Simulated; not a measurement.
Consider O vacancy in rock-salt MgO, charge state +1. The step: one O atom jumps into the vacancy from a nearby O site; the atom moves 2.94 Å along (0.00, 0.49, 0.49) of the unit cell; the moving atom starts with neighbours 2 Mg at 2.11, 2 Mg at 2.13, 2 Mg at 2.15 Å and ends with 2 Mg at 2.11, 2 Mg at 2.13, 2 Mg at 2.15 Å. DFT values are from the program (plane-wave PAW, 420 eV unless said) in a cell of 64 host sites, spin-polarised, static, with no finite-size correction. The charge state is imposed; whether it is stable for some Fermi level was not computed. The spin state grew from a typed start, and others were not tried. Forms of the defect that were not tried may lie lower. For the PBE band: the check of the saddle point's order was inconclusive, and it lies on a symmetry element of the cell, where a band can be held.

```
Level                                                              Forward barrier (eV)  Cost of the band or of the saddle's single point
-----------------------------------------------------------------  --------------------  ------------------------------------------------
CHGNet universal potential (has no charge state), its own band                     2.00                                                 -
PBE, the Γ point alone, band relaxed                                               3.08            about 21 core-minutes (a rough figure)
PBE, a 2×2×2 k-point mesh shifted by half a step, same geometries                  3.36             about 4 core-minutes (a rough figure)
```

The program is a first-principles code.
